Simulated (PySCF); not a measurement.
Gas-phase reaction: AlCl2 + AlClF2 + Cl = 2 AlCl2F

Energies from PySCF, thermal terms from the rigid-rotor harmonic-oscillator model, ideal gas at 1 bar. 'Table' is the NASA 1993 thermochemical table (part measured, part estimated). After a fit of one offset per element over all species, the range-separated, M06-2X, PBE0/def2-QZVP and CCSD(T)/def2-TZVPP enthalpies, where run, lie to one side of the table for AlCl2 (+44 kJ/mol): a fault of the table's entry, another state or a shared error of the levels is possible; this was not checked at source. † marks an energy on the PBE0/def2-TZVP geometry and frequencies; other levels use their own. Open shells (unrestricted): AlCl2 (multiplicity 2), Cl (multiplicity 2); the rest are closed-shell singlets. Spin-orbit splitting is ignored; it lowers the true energy and changes the entropy of Cl. For this reaction the table lies outside the span of B3LYP, CCSD(T), M06-2X, MP2, PBE0, r2SCAN, ωB97M-V, ωB97X-V in their largest bases here; which side is off was not settled. The table's entry may be an old estimate for AlCl2, AlClF2, AlCl2F (not checked at source).

PBE0/def2-TZVP gives ΔH°(298 K) = -470.1 kJ.

Problem. What does LDA/def2-TZVP† give, and where does the table lie?

Solution. LDA/def2-TZVP†: -524.9 kJ. Table: -423.4 kJ.
